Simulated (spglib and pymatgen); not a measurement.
This cell was written in a non-standard basis with a shifted origin.

```
CELL_PARAMETERS angstrom
     -2.37476    -6.18908   -10.34441
     -7.42558     5.96926    11.35157
     -9.17305     8.31652     8.97416
ATOMIC_POSITIONS crystal
  Cl 0.09921 0.13228 0.37385
  Cl 0.23001 0.60938 0.74305
  Cl 0.17111 0.27608 0.80195
  Cl 0.79391 0.05258 0.67915
  Cl 0.41461 0.29398 0.55845
  Cl 0.92471 0.52968 0.04835
  Cl 0.60931 0.36798 0.86375
  Cl 0.85281 0.38588 0.62025
  H  0.71411 0.83758 0.25895
  H  0.41871 0.04218 0.55435
  H  0.56011 0.44068 0.91295
  H  0.08691 0.46748 0.38615
  H  0.60521 0.61978 0.86785
  H  0.93701 0.19448 0.03605
  H  0.46381 0.22128 0.50925
  H  0.30981 0.82438 0.16325
  Mn 0.84681 0.23298 0.12625
  Mn 0.21251 0.96438 0.26055
  Mn 0.81141 0.69758 0.16165
  Mn 0.17711 0.42898 0.29595
  O  0.50511 0.41228 0.96795
  O  0.51881 0.24968 0.45425
  O  0.82881 0.05968 0.14425
  O  0.19511 0.60228 0.27795
```

### Question
Reduce this cell to its standard setting and name the space group.

### Answer
Orthorhombic, point group mmm, Pearson symbol oP24; the primitive cell holds 24 atoms. Sites, in one of the equivalent choices of origin:

Space group Pnma (No. 62); a = 9.1046 Å, b = 3.7703 Å, c = 11.6934 Å, α = β = γ = 90.00°

```tsv
atom	site	symmetry	x	y	z
Mn	4c	.m.	0.1829	0.2500	0.4823
H	4c	.m.	0.3115	0.2500	0.2634
H	4c	.m.	0.4456	0.2500	0.3523
Cl	4c	.m.	0.1896	0.2500	0.0923
Cl	4c	.m.	0.0360	0.7500	0.3768
O	4c	.m.	0.3381	0.2500	0.3450
```

Coordinates from mp-1192289 of the Materials Project (computed, not measured). By spglib and pymatgen, symprec 0.01 Å.
